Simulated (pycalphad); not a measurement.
Computed with pycalphad from the COST 507 light-alloy database (1999), at 1 atm. The data set is of 1999 and partly superseded. Phase fractions are per mole of atoms. Kinetics are ignored, which matters at the lower temperatures.

Question: Give the equilibrium state of Cu-49.2Mg (at.%) at 127 °C.

Answer: 
```
T = 400.00 K, P = 101325 Pa, N = 1 mol of atoms
G = -23947 J/mol, H = -7752 J/mol, S = 40.49 J/(mol K)  (SER reference)
chemical potentials (J/mol): Cu -27126, Mg -20665
phase             fraction      x(Cu)      x(Mg)
LAVES_C15           0.5246     0.6663     0.3337
CUMG2               0.4754     0.3333     0.6667
```

Question: Give the equilibrium state of Cu-49.2Mg (at.%) at 677 °C.

Answer: LIQUID, fraction 0.899, with 50.8 Mg at.%; LAVES_C15, fraction 0.101, with 34.7 Mg at.%.

Database names, with the compositions (at.%) that they take in these runs: LAVES_C15: Cu 65-67 Mg 33-35; CUMG2: Mg 67 Cu 33.
